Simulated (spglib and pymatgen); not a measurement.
Space group P4/mmm (No. 123); a = 3.939 Å, b = 3.939 Å, c = 11.765 Å, α = 90.00°, β = 90.00°, γ = 90.00°

| atom | site | symmetry | x | y | z |
|---|---|---|---|---|---|
| Sr | 2h | 4mm | 0.5000 | 0.5000 | 0.2006 |
| Sm | 1d | 4/mmm | 0.5000 | 0.5000 | 0.5000 |
| Ta | 1a | 4/mmm | 0.0000 | 0.0000 | 0.0000 |
| Cu | 2g | 4mm | 0.0000 | 0.0000 | 0.3597 |
| O | 4i | 2mm. | 0.0000 | 0.5000 | 0.3720 |
| O | 2f | mmm. | 0.0000 | 0.5000 | 0.0000 |
| O | 2g | 4mm | 0.0000 | 0.0000 | 0.1686 |

### Question
Decompose the zone-centre vibrations into irreducible representations and say which are IR or Raman active.

### Answer
Point group 4/mmm, 14 atoms in the primitive cell, 42 modes. Γ = 4A1g + B1g + 5Eg + 7A2u + 2B2u + 9Eu. Acoustic: A2u + Eu. IR active: 6A2u + 8Eu. Raman active: 4A1g + B1g + 5Eg. Silent: 2B2u. (Labels as in phonopy's character tables, standard setting.)

The structure is the DFT-relaxed one (GGA, GGA+U or r2SCAN) of Materials Project entry mp-20087. Analysis: spglib and pymatgen, 0.01 Å.
